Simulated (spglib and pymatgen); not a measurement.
```cif
data_Ir4P8
_chemical_formula_sum 'P8 Ir4'
_space_group_name_H-M_alt 'P21/c'
_space_group_IT_number 14
_space_group_name_Hall '-P 2ybc'
_cell_length_a 5.77234
_cell_length_b 5.80673
_cell_length_c 5.87246
_cell_angle_alpha 90.000
_cell_angle_beta 111.251
_cell_angle_gamma 90.000
loop_
_atom_site_label
_atom_site_type_symbol
_atom_site_symmetry_multiplicity
_atom_site_Wyckoff_symbol
_atom_site_fract_x
_atom_site_fract_y
_atom_site_fract_z
_atom_site_occupancy
P1 P 4 e 0.84199 0.11812 0.12971 1
P2 P 4 e 0.33432 0.37721 0.18855 1
Ir1 Ir 4 e 0.27187 0.00117 0.29158 1
```

Q: How many optical modes are there at Γ, of which symmetry, and which show in IR and Raman spectra?

A: Point group 2/m, 12 atoms in the primitive cell, 36 modes. Γ = 9Ag + 9Bg + 9Au + 9Bu. Acoustic: Au + 2Bu. IR active: 8Au + 7Bu. Raman active: 9Ag + 9Bg. Silent: none. (Labels as in phonopy's character tables, standard setting.)

Q: Can this crystal be polar, piezoelectric or chiral, and how many independent tensor components has it?

A: 
```
Property                                                                                                    Result
------------------------  ----------------------------------------------------------------------------------------
Point group                                                                                                    2/m
Centre of inversion                                                                                            yes
Chiral (Sohncke) group                                                                                          no
Spontaneous polarisation                                                                                 forbidden
Dielectric tensor                                                       4 independent; non-zero ε11, ε22, ε33, ε13
Piezoelectric tensor                                                                                      all zero
Elastic tensor            13 independent; non-zero C11, C12, C13, C15, C22, C23, C25, C33, C35, C44, C46, C55, C66
```

(Cartesian frame: b along y, a along x; Voigt indices.)

The structure is the DFT-relaxed one (GGA, GGA+U or r2SCAN) of Materials Project entry mp-10155. (spglib and pymatgen; tolerance 0.01 Å.)
